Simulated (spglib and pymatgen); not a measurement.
Simulated powder pattern, Fe Kα, λ = 1.93735 Å (kinematic, ideal powder, no thermal factors, no anomalous dispersion; the 14 strongest lines at most, above 1 %, up to 2θ = 90°):

```tsv
2θ (°)	I/Imax (%)
17.84	38
29.34	100
34.55	19
36.14	21
41.97	61
45.94	7.0
52.03	45
55.45	9.5
60.86	40
63.97	9.2
68.98	21
72.87	6.5
76.68	14
84.14	26
```

Task: Pick the candidate that matches the pattern.
A. Cs2NaPrCl6, Fm-3m (No. 225), a = b = c = 11.1220 Å, α = β = γ = 90.00°
B. Cs2NaDyCl6, Fm-3m (No. 225), a = b = c = 10.9147 Å, α = β = γ = 90.00°
C. Cs2NaCeCl6, Fm-3m (No. 225), a = b = c = 11.1122 Å, α = β = γ = 90.00°
D. Cs2NaLuCl6, Fm-3m (No. 225), a = b = c = 10.8188 Å, α = β = γ = 90.00°

Result: D, Cs2NaLuCl6, Fm-3m (No. 225), a = b = c = 10.8188 Å, α = β = γ = 90.00°

Other candidates: Cs2NaDyCl6, DFT-relaxed, Materials Project mp-1110563; Cs2NaCeCl6, DFT-relaxed, Materials Project mp-1079458; Cs2NaPrCl6, DFT-relaxed, Materials Project mp-1111820.

Coordinates from mp-1111824 of the Materials Project (computed, not measured). Worked out with spglib and pymatgen to 0.01 Å.
